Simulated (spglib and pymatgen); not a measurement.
**Hg2SeS: a form to analyse**

```yaml
crystal:
  lattice:
    - [4.29014, 0.00000, 0.00000]
    - [0.00000, 4.29014, 0.00000]
    - [0.00000, 0.00000, 6.05910]
  atoms:
    - { symbol: Hg, position: [0.50000, 0.00000, 0.76218] }
    - { symbol: Hg, position: [0.00000, 0.50000, 0.23782] }
    - { symbol: Se, position: [0.00000, 0.00000, 0.50000] }
    - { symbol: S, position: [0.50000, 0.50000, 0.00000] }
```

Q: Compute the reciprocal basis b1, b2, b3 (a_i·b_j = 2π δ_ij).

A: rows in 1/Å:
```
1.4646  0.0000  0.0000
0.0000  1.4646  0.0000
0.0000  0.0000  1.0370
```

Zone volume 2.224 Å⁻³.

Q: How many irreducible k-points remain of a Γ-centred 8×8×6 mesh, with time reversal?

A: 60 of 384.

Structure: Materials Project mp-1223907, relaxed with DFT. By spglib and pymatgen, symprec 0.01 Å.
